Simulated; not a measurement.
Input and output of a self-consistent single point for BP (R3m, 2 atoms in the cell) (unnamed code).

Level of theory: PBE (plane waves, PAW; the unnamed code).

```yaml
crystal:
  lattice:
    - [0.00000, 2.28135, 2.28135]
    - [2.28135, 0.00000, 2.28135]
    - [2.28135, 2.28135, 0.00000]
  atoms:
    - { symbol: B, position: [0.00633, 0.00633, 0.00633] }
    - { symbol: P, position: [0.25000, 0.25000, 0.25000] }
```

Reference input (self-consistent single point, DFT, PBE, plane waves, default PAW files): basis.ecutwfc = 420 eV; kpoints.mp_grid.grid = 9 9 9; hamiltonian.xc = pbe; hamiltonian.pseudopotentials = {kind: paw} (the program's default PAW files); scf.occupations.method = fermi_dirac; scf.occupations.width = 0.05 eV. This run's input differs from it in these lines:

Input for the unnamed code:
```diff
@@ -9,3 +9,3 @@
 basis:
-  ecutwfc: 420.0 eV
+  ecutwfc: 1010.0 eV
 kpoints:
```

Output, abridged:

```
SCF iter   1: F=—  HF=-912.423184 eV  |F-HF|=—  |Δ(HF+E_count)|=         —  Δρ=1.50e-3  dr2=4.80e-4  ethr=1.77e-3  ⟨swp⟩=6.1  Hψ=6332  notcnv=0
all-band conjugate gradients solve this SCF's bands
preconditioner: auto → none
SCF iter   2: F=—  HF=-912.423314 eV  |F-HF|=—  |Δ(HF+E_count)|=   1.30e-4  Δρ=8.22e-4  dr2=1.62e-4  ethr=6.00e-6  ⟨swp⟩=2.2  Hψ=1731  notcnv=0
SCF iter   3: F=—  HF=-912.423279 eV  |F-HF|=—  |Δ(HF+E_count)|=   3.51e-5  Δρ=3.74e-4  dr2=1.55e-5  ethr=2.03e-6  ⟨swp⟩=2.0  Hψ=976  notcnv=0
SCF iter   4: F=—  HF=-912.423295 eV  |F-HF|=—  |Δ(HF+E_count)|=   1.59e-5  Δρ=1.17e-4  dr2=3.93e-6  ethr=1.94e-7  ⟨swp⟩=2.0  Hψ=1023  notcnv=0
SCF iter   5: F=—  HF=-912.423294 eV  |F-HF|=—  |Δ(HF+E_count)|=   8.52e-7  Δρ=3.07e-5  dr2=2.78e-7  ethr=4.91e-8  ⟨swp⟩=2.0  Hψ=960  notcnv=0
SCF iter   6: F=-912.423294 eV  HF=-912.423294 eV  |F-HF|=1.21e-8  |Δ(HF+E_count)|=   6.85e-8  Δρ=7.47e-6  dr2=1.69e-8  ethr=1.25e-9  ⟨swp⟩=5.8  Hψ=3528  notcnv=0
SCF 1 converged in 6 iterations: F = -912.423294 eV  dr2 = 1.69e-8
Free energy (F): -912.423294 eV
Internal energy: -912.423294 eV  (E = F + TS)
E sigma→0 (E₀):  -912.423294 eV
Entropy (-TS):   -0.000000 eV (-0.000 meV/atom)
Fermi energy:    9.758716 eV
--- Forces (eV/Å), atoms counted from 1 ---
  atom   1  B     -0.57972719    -0.57972719    -0.57972719
  atom   2  P      0.57972268     0.57972268     0.57972268
--- Stress (GPa, compression-positive) ---
       -1.275993       1.462095       1.462095
        1.462095      -1.275993       1.462095
        1.462095       1.462095      -1.275993
  P = ⅓ Tr σ = -1.2760 GPa (-12.760 kbar)
  The stress holds the Pulay correction. Without it, at fixed plane waves, as pw.x and ABINIT print it: P = -1.2771 GPa
```

The run converged in 6 iterations. Against the reference run the free energy falls by 1.1 meV/atom, the pressure hardly changes (-1.26 to -1.28 GPa), the largest force stays at 1.004 eV/Å and the gap on the mesh stays at 1.040 eV.

The starting cell has typed, rounded lattice constants, without a prior relaxation at this level. Its lattice was rescaled by up to half a per cent. One atom was moved a little off its site on purpose. Forces in this geometry exceed 1 eV/Å. The unnamed code's pressure includes its estimate of the finite-basis (Pulay) stress.
